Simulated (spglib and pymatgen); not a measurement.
Simulated powder pattern, Cu Kα1, λ = 1.54056 Å (kinematic, ideal powder, no thermal factors, no anomalous dispersion; the 14 strongest lines at most, above 1 %, up to 2θ = 90°):

| 2θ (°) | I/Imax (%) |
|---|---|
| 26.04 | 100 |
| 27.04 | 48 |
| 27.11 | 82 |
| 27.54 | 85 |
| 30.41 | 59 |
| 30.43 | 48 |
| 30.72 | 64 |
| 33.31 | 33 |
| 35.22 | 46 |
| 35.25 | 38 |
| 36.18 | 47 |
| 38.96 | 27 |
| 38.99 | 44 |
| 39.09 | 66 |

**Question.** To which candidate does the pattern belong?
A) YbNdSe3, Cmcm (No. 63), a = 4.1175 Å, b = 14.4934 Å, c = 9.2870 Å, α = β = γ = 90.00°
B) Nd3Se3N, Pnma (No. 62), a = 12.8725 Å, b = 4.1262 Å, c = 13.5212 Å, α = β = γ = 90.00°
C) LaNdN2, R-3m, hexagonal axes (No. 166), a = b = 3.6943 Å, c = 18.1334 Å, α = β = 90.00°, γ = 120.00°
D) Nd4Se3N2, C2/c (No. 15), a = 13.1468 Å, b = 10.2096 Å, c = 6.4732 Å, α = γ = 90.00°, β = 90.19°

**Answer.** D, Nd4Se3N2, C2/c (No. 15), a = 13.1468 Å, b = 10.2096 Å, c = 6.4732 Å, α = γ = 90.00°, β = 90.19°

Other candidates: LaNdN2, DFT-relaxed, Materials Project mp-1222795; YbNdSe3, DFT-relaxed, Materials Project mp-11787; Nd3Se3N, DFT-relaxed, Materials Project mp-1209975.

Structure: Materials Project mp-30292, relaxed with DFT. By spglib and pymatgen, symprec 0.01 Å.
